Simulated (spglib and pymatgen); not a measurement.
**BaSi$_{2}$: a form to analyse**

This cell was written in a non-standard basis with a shifted origin.

```cif
data_Ba2Si4
_chemical_formula_sum 'Ba2 Si4'
_space_group_name_H-M_alt 'P 1'
_space_group_IT_number 1
_cell_length_a 8.79796
_cell_length_b 8.79795
_cell_length_c 4.12294
_cell_angle_alpha 134.663
_cell_angle_beta 134.663
_cell_angle_gamma 71.479
loop_
_space_group_symop_operation_xyz
  'x, y, z'
loop_
_atom_site_label
_atom_site_type_symbol
_atom_site_fract_x
_atom_site_fract_y
_atom_site_fract_z
_atom_site_occupancy
Ba1 Ba 0.67687 0.58521 0.57621 1
Ba2 Ba 0.17687 0.08521 0.57621 1
Si1 Si 0.09354 0.50188 0.57621 1
Si2 Si 0.26021 0.66855 0.57621 1
Si3 Si 0.76021 0.16855 0.57621 1
Si4 Si 0.59354 0.00188 0.57621 1
```

Problem. Find the space group, the conventional cell and the occupied Wyckoff positions.

Solution. Hexagonal, point group 6/mmm, Pearson symbol hP3; the primitive cell holds 3 atoms. Sites, in one of the equivalent choices of origin:

Space group P6/mmm (No. 191); a = b = 4.1229 Å, c = 5.1389 Å, α = β = 90.00°, γ = 120.00°

```json
[
 {"atom": "Ba", "site": "1a", "symmetry": "6/mmm", "x": "0.0000", "y": "0.0000", "z": "0.0000"},
 {"atom": "Si", "site": "2d", "symmetry": "-6m2", "x": "0.3333", "y": "0.6667", "z": "0.5000"}
]
```

Structure: Materials Project mp-7701, relaxed with DFT. Analysis: spglib and pymatgen, 0.01 Å.
